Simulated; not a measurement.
**YGe in Pm-3m**

Space group Pm-3m (No. 221); a = b = c = 3.5945 Å, α = β = γ = 90.00°

```tsv
atom	site	symmetry	x	y	z
Y	1a	m-3m	0.0000	0.0000	0.0000
Ge	1b	m-3m	0.5000	0.5000	0.5000
```

The cell is strained by -3 % along [111]; perpendicular directions and fractional coordinates are kept.

### Question
Give the symmetry of the changed crystal and its independent sites.

### Answer
Trigonal, point group -3m (order 12, from 48), Pearson symbol hR2. Geometry alone; nothing is said of energy. Sites in one of the equivalent settings:

Space group R-3m, hexagonal axes (No. 166); a = b = 5.0834 Å, c = 6.0391 Å, α = β = 90.00°, γ = 120.00°

```csv
atom,site,symmetry,x,y,z
Y,3a,-3m,0.0000,0.0000,0.0000
Ge,3b,-3m,0.0000,0.0000,0.5000
```

Relaxed structure: PBE, not spin-polarised, no dispersion term. The cell is a decorated prototype, which may or may not be a known phase. Worked out with spglib and pymatgen to 0.01 Å.
